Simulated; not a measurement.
# Stack of 1T-HfSeTe under Al2STe, shifted by two thirds of the diagonal in a perpendicular field, part 2 of 3

Aim: how the stack of 1T-HfSeTe under Al2STe, shifted by two thirds of the diagonal screens a field along its normal, and what the field does to its bands. A positive field points along +c.

Plane-wave DFT, LDA, built-in PAW (the session's first sound run).

So far. Step 2 (Relaxation): The lattice constant a goes from 3.847 to 3.756 Å.

## (3) Atoms held, field 0

A sawtooth potential applies the field, turning back in the middle of the vacuum. With the dipole correction the typed value is the field outside the slab. The induced dipole is small, so the SCF threshold is tight.

The cell differs from the one that the last finished run ended in (c 53.572 → 29.483 Å).

Contents of input.yaml:

```yaml
crystal:
  lattice:
    - [3.7560288997, 0.0, 0.0]
    - [-1.8780144498, 3.2528164445, 0.0]
    - [0.0, 0.0, 29.4828541519]
  atoms:
    - { symbol: Te, position: [0.6666666667, 0.3333333333, 0.3052621688] }
    - { symbol: Hf, position: [0.0, 0.0, 0.3681838484] }
    - { symbol: Se, position: [0.3333333333, 0.6666666667, 0.4183947815] }
    - { symbol: Te, position: [0.0, 0.0, 0.5281199171] }
    - { symbol: Al, position: [0.6666666667, 0.3333333333, 0.5760848848] }
    - { symbol: Al, position: [0.6666666667, 0.3333333333, 0.6626120245] }
    - { symbol: S, position: [0.0, 0.0, 0.6947378312] }
kpoints:
  mp_grid: { grid: [12, 12, 1] }
  band_path:
    path: [[0, 0, 0], [0.5, 0, 0], [0.33333333, 0.33333333, 0], [0, 0, 0]]
    npoints: 16
hamiltonian:
  xc: lda
scf:
  occupations: { method: fermi_dirac, width: 0.02585 }
  convergence: { dr2_threshold: 1.0e-10 }
efield:
  axis: 3
  dipole_correction: true
  ramp_position: 0.97
  ramp_width: 0.06
  amplitude: 0
output:
  dos: { projected: true, e_range: [-6, 5] }
  bader: true
  write_potential: true
  write_density: true
  volumetric_format: npy
  elf: true
```

Run with:

```bash
dft run input.yaml --threads 4 --pin off --max-ram 6144MiB --backend cpu --events-out ev --progress --plain --runs-dir out
```

Numbers of over 12 decimals in the logs are rounded to 6 here.

What it wrote:

```text
[...]
Crystal: 7 atoms, lattice volume = 360.212 Å³
Basis set: ecut = 420 eV, 7083 PW (Γ)
Bands: 52, of which v1, the nominal top of the filled ones, is band 43 counted from 1 (42 counted from 0)
Symmetry: 6 space group operations
[...]
k-points: 19 of 144 (time reversal used)
[...]
SCF iter   1: F=—  HF=-36414.919381 eV  |F-HF|=—  |Δ(HF+E_count)|=         —  Δρ=3.75e-3  dr2=1.27e-1  ethr=1.77e-3  p=-0.042 e·Å  D=-2.09e-2 V/Å  ΔV_dip=0.62 eV  dr2_dipole=4.44e-2  V_vac-E_F(+/−)=5.42/4.80 eV  ⟨swp⟩=9.2  Hψ=4338  notcnv=0  defer=7
efield: sawtooth ramp at fractional position 0.9700 (set: `efield.ramp_position`, or a place that a band, a saddle search or an elastic batch's reference lends), width 0.0600; the density the first Hamiltonian is built on has a dipole p = -0.042 e·Å; the dipole correction subtracts the counter field D = -2.09e-2 V/Å, which shifts the + side's vacuum level by +0.62 eV against the − side's; the planar-averaged density in the ramp window peaks in size at 1.3e-5 e/Å³
[...]
SCF iter   2: F=—  HF=-36415.120824 eV  |F-HF|=—  |Δ(HF+E_count)|=   2.01e-1  Δρ=5.64e-3  dr2=2.42e0  ethr=1.48e-4  p=0.132 e·Å  D=6.62e-2 V/Å  ΔV_dip=-1.95 eV  dr2_dipole=1.11e0  V_vac-E_F(+/−)=3.27/5.22 eV  ⟨swp⟩=5.8  Hψ=2511  notcnv=0  defer=50
[...]
SCF iter  13: F=-36414.898983 eV  HF=-36414.898983 eV  |F-HF|=8.73e-11  |Δ(HF+E_count)|=  1.09e-10  Δρ=1.32e-7  dr2=6.09e-11  ethr=1.00e-12  p=-0.002 e·Å  D=-1.19e-3 V/Å  ΔV_dip=0.04 eV  dr2_dipole=9.02e-13  V_vac-E_F(+/−)=5.04/5.01 eV  ⟨swp⟩=13.1  Hψ=3557  notcnv=0
SCF 1 converged in 13 iterations: F = -36414.898983 eV  dr2 = 6.09e-11
[...]
NSCF: frozen V_eff on 49 k-points
efield: sawtooth ramp at fractional position 0.9700 (kept from the solve that this one continues, or follows in the run), width 0.0600; the density the first Hamiltonian is built on has a dipole p = -0.002 e·Å; the dipole correction subtracts the counter field D = -1.19e-3 V/Å, which shifts the + side's vacuum level by +0.04 eV against the − side's; the planar-averaged density in the ramp window peaks in size at 8.1e-6 e/Å³
[...]
SCF converged after 13 iterations
Free energy (F): -36414.898983 eV
[...]
Internal energy: -36414.895720 eV  (E = F + TS)
E sigma→0 (E₀):  -36414.897351 eV
Entropy (-TS):   -0.003263 eV (-0.466 meV/atom)
Fermi energy:    1.713886 eV
Dipole field:    D = -0.001194 V/Å  (p = -0.002376 e·Å, saw-weighted, corrected)
Work function:   Φ+ = 5.0443 eV   Φ− = 5.0091 eV
Levels:          The Fermi level and band energies are counted from a zero that moves with the ramp; work functions are not
[...]
--- Band table (eV; the first three rows and the last of 19) ---
  k-point 0: bands = [... 39 lower, 1.6984, 1.6984, 2.1344, 2.1344, 2.7018, 2.7018, 2.9435, 3.2871, ... 5 higher]
  k-point 1: bands = [... 39 lower, 1.0522, 1.3099, 1.5275, 1.7432, 2.7378, 3.1163, 3.2882, 3.6076, ... 5 higher]
  k-point 2: bands = [... 39 lower, 0.3952, 0.9056, 1.1349, 1.2689, 2.4948, 3.6280, 3.6704, 3.9067, ... 5 higher]
  k-point 18: bands = [... 39 lower, -0.9978, -0.6035, -0.3037, -0.2541, 2.6898, 3.4646, 3.8013, 3.8766, ... 5 higher]
--- Bader charges: 7 sites ---
  site symbol  charge [e]  shift [e]
     0     Te     -0.7299     0.0002
     1     Hf      1.6649     0.0009
     2     Se     -0.9553     0.0007
     3     Te     -1.2323     0.0013
     4     Al      1.2720     0.0061
     5     Al      1.4604     0.0045
     6      S     -1.4798     0.0003
  estimated error of the sums over rays = 8.8e-4 e
```

Wall time 68 s (4 threads of Arm Neoverse N1, shared host); peak memory 1.2 GiB.

In the SCF lines HF is the Harris–Foulkes energy and dr2 the Hartree energy of the density residual, in eV; the loop may stop once dr2 is under the threshold and the program's other checks hold. Hψ counts applications of the Hamiltonian.

Numbers from this step:

| Quantity | Value |
| --- | --- |
| energy at zero smearing | -36414.8974 eV |
| work function, upper face | 5.044 eV |
| work function, lower face | 5.009 eV |
| dipole along the normal | -0.002376 e·Å |
| step between the vacuum levels | 0.03520 eV |

Running mean over a fixed 2.5 Å (it still follows the layers) of the planar mean; the ramp of the sawtooth is left out. The electron's electrostatic potential energy less the Fermi level by z:

```tsv
z (Å)	electron's electrostatic potential energy less the Fermi level (eV)
4	5.01
5	5.01
6	4.95
7	4.01
8	1.82
9	-1.47
10	-4.98
11	-6.92
12	-4.99
13	-0.130
14	1.42
15	0.107
16	-2.76
17	-2.48
18	-0.847
19	-2.35
20	-4.85
21	-2.00
22	3.06
23	4.94
24	5.04
25	5.04
26	5.04
```

The density of states has structure finer than the step of the table below, so its rows give means over 0.25 eV, whole bins alone (the curve runs from -6 to 1.99 eV). Peaks (eV: height): -4.150: 15.6, -3.350: 14.0, -2.860: 10.4, -2.770: 9.60, -2.660: 9.76, -2.310: 10.2, -2.060: 9.89.

Density of states against energy, zero at the Fermi level; means over each step:

```tsv
energy (eV)	density of states (states/eV a cell)
-5.75	1.79
-5.50	1.70
-5.25	2.73
-5.00	3.35
-4.75	3.87
-4.50	2.56
-4.25	5.64
-4.00	6.40
-3.75	6.90
-3.50	3.79
-3.25	7.64
-3.00	5.08
-2.75	7.77
-2.50	3.27
-2.25	3.65
-2.00	5.74
-1.75	5.73
-1.50	4.82
-1.25	4.43
-1.00	3.93
-0.75	2.07
-0.50	1.22
-0.25	0.680
0.00	0.725
0.25	1.17
0.50	1.29
0.75	1.75
1.00	3.77
1.25	1.95
1.50	3.01
1.75	3.45
```

Projected DOS per atom over height of the atomic layer and energy from the Fermi level. Layers: Te Hf Se Te Al Al S from below.

Ten even steps from '0' (0.00 states/eV) to '9' (2.38 states/eV), each cell a mean:
```
1500020
0300121
0501121
0500000
0300000
0100000
0001000
1102000
4114211
6124211
6135310
5124101
2244202
4693102
4462016
1122129
4363127
2131013
1240012
1221112
0112100
0003311
```
Columns: height of the atomic layer (Å) from 9 to 20.5 (not evenly spaced); rows upwards: energy from the Fermi level (eV) from -5.96 to 1.96.

The electronic bands at the labelled points (eV, zero at the Fermi level):

```tsv
point	band 40	band 41	band 42	band 43	band 44	band 45	band 46	band 47
Γ	-0.02	-0.02	0.42	0.42	0.99	0.99	1.23	1.57
halfway	-1.39	-0.99	-0.92	-0.79	0.42	1.71	2.17	2.27
M	-2.06	-1.84	-1.64	-1.02	-0.07	0.84	2.12	2.50
halfway	-2.41	-2.28	-2.02	-1.81	0.84	1.33	2.53	2.57
K	-2.71	-2.32	-2.02	-1.97	0.98	1.75	2.09	2.16
halfway	-1.96	-1.70	-1.27	-0.95	1.00	1.65	2.27	2.73
Γ	-0.02	-0.02	0.42	0.42	0.99	0.99	1.23	1.57
```

Valence density in the ca plane at fractional y = 1.000, with atoms of Hf and Te and S within 0.2 Å of it. It is the smooth field of the valence electrons, not physical close to the nuclei.

Values in e/Å³, 6 rows by 16 columns, each cell a mean:
```
 0  0  0  0  0  0  0  0  4 11  0  0  0  5  3  0
 0  0  0  0  0  0  0  0  0  1  0  0  0  0  0  0
 0  0  0  0  0  0  0  0  0  0  0  0  0  0  0  0
 0  0  0  0  0  0  0  0  0  0  0  0  0  0  0  0
 0  0  0  0  0  0  0  0  1  2  0  0  0  1  1  0
 0  0  0  0  0  0  0  0  6 16  0  0  0  7  5  0
```
Columns run along c (16.0 Å, from fractional 0.07 to 0.61 of the cell), rows up along a (3.8 Å). Atoms in or near the plane, at fractional coordinates: Hf at (0.37, 0.00), Te at (0.53, 0.00).

Electrostatic potential energy in the ca plane at fractional y = 1.000, with atoms of Hf and Te and S within 0.2 Å of it. With pseudopotentials it is smooth inside the atoms' cores, unlike the true potential.

Ten even steps from '0' (-30 eV) to '9' (7 eV), each cell a mean:
```
99999999999999999999985000016899998559994689
99999999999999999999986300147899999745645789
99999999999999999998888654578899999875567888
99999999999999999987778888888889999998888878
99999999999999999876678888887789999999988777
99999999999999999986678888888789999999888778
99999999999999999988888776788889999987778888
99999999999999999999887521368899999854446889
99999999999999999999985100037899998648964799
99999999999999999999984000016899998569994689
```
Columns run along c (16.0 Å, from fractional 0.07 to 0.61 of the cell; values clipped at the 3rd and 97th percentile), rows up along a (3.8 Å). Atoms in or near the plane, at fractional coordinates: Hf at (0.37, 0.00), Te at (0.53, 0.00).

ELF in the ca plane at fractional y = 1.000, with atoms of Hf and Te and S within 0.2 Å of it. It is the smooth field of the valence electrons, not physical close to the nuclei.

Values, 6 rows by 16 columns, each cell a mean:
```
0.18 0.21 0.73 0.49 0.13 0.13 0.63 0.17 0.47 0.22 0.10 0.69 0.58 0.87 0.44 0.04
0.53 0.50 0.25 0.30 0.52 0.14 0.52 0.56 0.66 0.34 0.25 0.58 0.77 0.59 0.17 0.01
0.62 0.60 0.30 0.55 0.72 0.29 0.12 0.32 0.45 0.47 0.58 0.32 0.29 0.09 0.01 0.00
0.62 0.60 0.24 0.48 0.69 0.25 0.23 0.45 0.55 0.44 0.49 0.40 0.45 0.21 0.03 0.00
0.42 0.39 0.40 0.31 0.38 0.12 0.60 0.48 0.62 0.29 0.17 0.64 0.82 0.73 0.27 0.02
0.12 0.18 0.77 0.54 0.08 0.15 0.61 0.07 0.42 0.20 0.10 0.69 0.39 0.89 0.48 0.05
```
Columns run along c (16.0 Å, from fractional 0.28 to 0.82 of the cell), rows up along a (3.8 Å). Atoms in or near the plane, at fractional coordinates: Hf at (0.37, 0.00), Te at (0.53, 0.00), S at (0.69, 0.00).

The work function of the upper face is 5.04 eV.

## (4) Atoms held, field 0.1 V/Å

Changes to input.yaml since step 3:

```diff
@@ -28,6 +28,4 @@
   ramp_width: 0.06
-  amplitude: 0
+  amplitude: 0.1
 output:
-  dos: { projected: true, e_range: [-6, 5] }
-  bader: true
   write_potential: true
@@ -35,2 +33 @@
   volumetric_format: npy
-  elf: true
```

What it wrote:

```text
[...]
Crystal: 7 atoms, lattice volume = 360.212 Å³
Basis set: ecut = 420 eV, 7083 PW (Γ)
Bands: 52, of which v1, the nominal top of the filled ones, is band 43 counted from 1 (42 counted from 0)
Symmetry: 6 space group operations
[...]
k-points: 19 of 144 (time reversal used)
[...]
k-point 0: bands = [... 39 lower, 1.6810, 1.6810, 2.0968, 2.0968, 2.6668, 2.6668, 2.9301, 3.2956, ... 5 higher]
  k-point 1: bands = [... 39 lower, 1.0354, 1.2736, 1.5092, 1.7071, 2.7030, 3.0805, 3.2716, 3.6180, ... 5 higher]
  k-point 2: bands = [... 39 lower, 0.3689, 0.9009, 1.1140, 1.2353, 2.4598, 3.5919, 3.6363, 3.9297, ... 5 higher]
  k-point 18: bands = [... 39 lower, -1.0302, -0.6498, -0.3162, -0.2465, 2.6951, 3.4304, 3.7653, 3.8379, ... 5 higher]
[key lines of the parts left out:]
SCF converged after 16 iterations
Free energy (F): -36414.903177 eV
Fermi energy:    1.681497 eV
Dipole field:    D = 0.043338 V/Å  (p = 0.086272 e·Å, saw-weighted, corrected)
```

It took 44 s on 4 threads; peak memory 1.1 GiB; 2.9 min of CPU time.

The dipole is 0.0863 e·Å, 0.0886 e·Å from its value without field.

## (5) Single point, field -0.1 V/Å

Changes to input.yaml since step 4:

```diff
@@ -28,3 +28,3 @@
   ramp_width: 0.06
-  amplitude: 0.1
+  amplitude: -0.1
 output:
```

What it wrote:

```text
[...]
Crystal: 7 atoms, lattice volume = 360.212 Å³
Basis set: ecut = 420 eV, 7083 PW (Γ)
Bands: 52, of which v1, the nominal top of the filled ones, is band 43 counted from 1 (42 counted from 0)
Symmetry: 6 space group operations
[...]
k-points: 19 of 144 (time reversal used)
[...]
k-point 0: bands = [... 39 lower, 1.7137, 1.7137, 2.1724, 2.1724, 2.7372, 2.7372, 2.9504, 3.2836, ... 5 higher]
  k-point 1: bands = [... 39 lower, 1.0671, 1.3467, 1.5436, 1.7797, 2.7727, 3.1523, 3.2974, 3.6029, ... 5 higher]
  k-point 2: bands = [... 39 lower, 0.4189, 0.9117, 1.1532, 1.3034, 2.5300, 3.6643, 3.6998, 3.8860, ... 5 higher]
  k-point 18: bands = [... 39 lower, -0.9654, -0.5569, -0.2920, -0.2633, 2.6826, 3.4989, 3.8372, 3.9154, ... 5 higher]
[key lines of the parts left out:]
SCF converged after 16 iterations
Free energy (F): -36414.903647 eV
Fermi energy:    1.746565 eV
Dipole field:    D = -0.045654 V/Å  (p = -0.090881 e·Å, saw-weighted, corrected)
```

Wall time 45 s (4 threads); peak memory 1.1 GiB.

The dipole is -0.0909 e·Å, -0.0885 e·Å from its value without field.

## (6) Single point, field 0.2 V/Å

Changes to input.yaml since step 5:

```diff
@@ -28,3 +28,3 @@
   ramp_width: 0.06
-  amplitude: -0.1
+  amplitude: 0.2
 output:
```

What it wrote:

```text
[...]
Crystal: 7 atoms, lattice volume = 360.212 Å³
Basis set: ecut = 420 eV, 7083 PW (Γ)
Bands: 52, of which v1, the nominal top of the filled ones, is band 43 counted from 1 (42 counted from 0)
Symmetry: 6 space group operations
[...]
k-points: 19 of 144 (time reversal used)
[...]
k-point 0: bands = [... 39 lower, 1.6625, 1.6625, 2.0586, 2.0586, 2.6312, 2.6312, 2.9110, 3.3082, ... 5 higher]
  k-point 1: bands = [... 39 lower, 1.0178, 1.2369, 1.4895, 1.6706, 2.6676, 3.0442, 3.2491, 3.6325, ... 5 higher]
  k-point 2: bands = [... 39 lower, 0.3401, 0.8974, 1.0908, 1.2023, 2.4243, 3.5554, 3.5991, 3.9535, ... 5 higher]
  k-point 18: bands = [... 39 lower, -1.0633, -0.6966, -0.3292, -0.2399, 2.6992, 3.3956, 3.7284, 3.7987, ... 5 higher]
[key lines of the parts left out:]
SCF converged after 14 iterations
Free energy (F): -36414.916238 eV
Fermi energy:    1.648492 eV
Dipole field:    D = 0.087896 V/Å  (p = 0.174971 e·Å, saw-weighted, corrected)
```

Wall time 43 s (4 threads); peak memory 1.1 GiB.

The dipole is 0.175 e·Å, 0.177 e·Å from its value without field.

## (7) Single point, field -0.2 V/Å

Changes to input.yaml since step 6:

```diff
@@ -28,3 +28,3 @@
   ramp_width: 0.06
-  amplitude: 0.2
+  amplitude: -0.2
 output:
```

What it wrote:

```text
[...]
Crystal: 7 atoms, lattice volume = 360.212 Å³
Basis set: ecut = 420 eV, 7083 PW (Γ)
Bands: 52, of which v1, the nominal top of the filled ones, is band 43 counted from 1 (42 counted from 0)
Symmetry: 6 space group operations
[...]
k-points: 19 of 144 (time reversal used)
[...]
k-point 0: bands = [... 39 lower, 1.7250, 1.7250, 2.2123, 2.2123, 2.7745, 2.7745, 2.9495, 3.2864, ... 5 higher]
  k-point 1: bands = [... 39 lower, 1.0783, 1.3856, 1.5557, 1.8182, 2.8095, 3.1904, 3.2978, 3.6055, ... 5 higher]
  k-point 2: bands = [... 39 lower, 0.4398, 0.9195, 1.1672, 1.3402, 2.5671, 3.7026, 3.7202, 3.8719, ... 5 higher]
  k-point 18: bands = [... 39 lower, -0.9318, -0.5083, -0.2822, -0.2758, 2.6720, 3.5351, 3.8744, 3.9561, ... 5 higher]
[key lines of the parts left out:]
SCF converged after 14 iterations
Free energy (F): -36414.917149 eV
Fermi energy:    1.781300 eV
Dipole field:    D = -0.089944 V/Å  (p = -0.179048 e·Å, saw-weighted, corrected)
```

Run time: 43 s. Hardware: 4 threads; peak memory 1.1 GiB.

The dipole is -0.179 e·Å, -0.177 e·Å from its value without field.

## (8) Single point, field 0.35 V/Å

Changes to input.yaml since step 7:

```diff
@@ -28,4 +28,6 @@
   ramp_width: 0.06
-  amplitude: -0.2
+  amplitude: 0.35
 output:
+  dos: { projected: true, e_range: [-6, 5] }
+  bader: true
   write_potential: true
@@ -33 +35,2 @@
   volumetric_format: npy
+  elf: true
```

What it wrote:

```text
[...]
Crystal: 7 atoms, lattice volume = 360.212 Å³
Basis set: ecut = 420 eV, 7083 PW (Γ)
Bands: 52, of which v1, the nominal top of the filled ones, is band 43 counted from 1 (42 counted from 0)
Symmetry: 6 space group operations
[...]
k-points: 19 of 144 (time reversal used)
[...]
k-point 18: bands = [... 39 lower, -1.1149, -0.7691, -0.3483, -0.2308, 2.7040, 3.3411, 3.6706, 3.7375, ... 5 higher]
--- Bader charges: 7 sites ---
  site symbol  charge [e]  shift [e]
     0     Te     -0.7515     0.0002
     1     Hf      1.6646     0.0009
     2     Se     -0.9530     0.0007
     3     Te     -1.2283     0.0013
     4     Al      1.2352     0.0038
     5     Al      1.4988     0.0022
     6      S     -1.4659     0.0003
  estimated error of the sums over rays = 8.6e-4 e
[key lines of the parts left out:]
SCF converged after 14 iterations
Free energy (F): -36414.952461 eV
Fermi energy:    1.596572 eV
Dipole field:    D = 0.154715 V/Å  (p = 0.307984 e·Å, saw-weighted, corrected)
```

Wall time 70 s (4 threads); peak memory 1.2 GiB.

The dipole is 0.308 e·Å, 0.310 e·Å from its value without field.

## (9) Response, atoms held

This step: plane-wave DFT, LDA, built-in PAW; response to a field along the normal, atoms held.

The dipoles give the slope, and the difference of two potentials shows where the field is screened.

Numbers from this step:

| Item | Value |
| --- | --- |
| equivalent conductor thickness p/(ε₀AE) | 13.12 Å |
| distance between the outer atoms | 11.48 Å |

Dipole of the cell against applied field:

```tsv
applied field (V/Å)	dipole of the cell (e·Å)
-0.200	-0.179
-0.100	-0.0909
0.000	-0.00238
0.100	0.0863
0.200	0.175
0.350	0.308
```

Local field over the applied field, running mean. From the potentials at -0.1 and 0.1 V/Å; running mean over 2.5 Å. Local field over applied field against z:

```tsv
z (Å)	local field over applied field
5	0.993
6	0.945
7	0.740
8	0.403
9	0.109
10	0.0215
11	0.0179
12	0.0328
13	0.0624
14	0.0598
15	0.0232
16	0.0358
17	0.106
18	0.153
19	0.124
20	0.140
21	0.330
22	0.672
23	0.923
24	0.990
25	0.999
```

The induced electron density oscillates, so the rows of the table below give means over windows of 1 Å about each position, cut where the curve ends. Its maxima inside the range that stand out by 2 % of the span (Å: e/Å³ per V/Å): 7.8: 0.00331, 11.5: 2.1e-4, 14.6: 0.00107, 17.8: 8.6e-4, 19.6: 0.00127. Its minima: 10.3: -6.7e-4, 13.1: -7.6e-4, 16.8: -0.00118, 18.7: -8.8e-4, 21.4: -0.00346.

Electrons, planar mean, per unit field. The induced electron density by z; means over each step:

```tsv
z (Å)	induced electron density (e/Å³ per V/Å)
5	3.8e-5
6	3.2e-4
7	0.00171
8	0.00263
9	8.0e-4
10	-8.7e-5
11	-6.2e-5
12	9.4e-5
13	-5.4e-4
14	3.6e-4
15	4.1e-4
16	-5.0e-4
17	-6.8e-4
18	3.5e-4
19	-5.5e-5
20	2.0e-4
21	-0.00223
22	-0.00225
23	-4.5e-4
24	-5.2e-5
25	-5.8e-6
```

By hand: between -0.1 and 0.1 V/Å the dipole changes by 0.1772 e·Å, a slope of 0.8858 e·Å²/V. A perfect conductor of thickness t has p = ε₀AEt, so t = 180.95 × 0.8858 / 12.218 = 13.12 Å (e/ε₀ = 180.95 V·Å, A in Å²).

The induced dipole is that of a conductor 13.12 Å thick.

(Part 2 of 3 ends here.)

[Logs are printed without paths, hosts, clocks, repeated set-up lines and the standing remarks that a program may print on its own settings, such as how far it seeks lower states.]

[Hosts, paths, dates, database ids (printed as entryN), source tags and the programs' standing remarks are cut or masked in the printed files.]

[Maps of the electrostatic potential energy from the program leave out the sawtooth potential of an applied field or a dipole correction, so their vacuum need not be flat; planar profiles and work functions include it.]

[The density of states shown here was stored with 400 of the rows of the run's finer table, so its peaks can read low, often by over a quarter, or be missed, and its means over a window can be off by a tenth or more.]
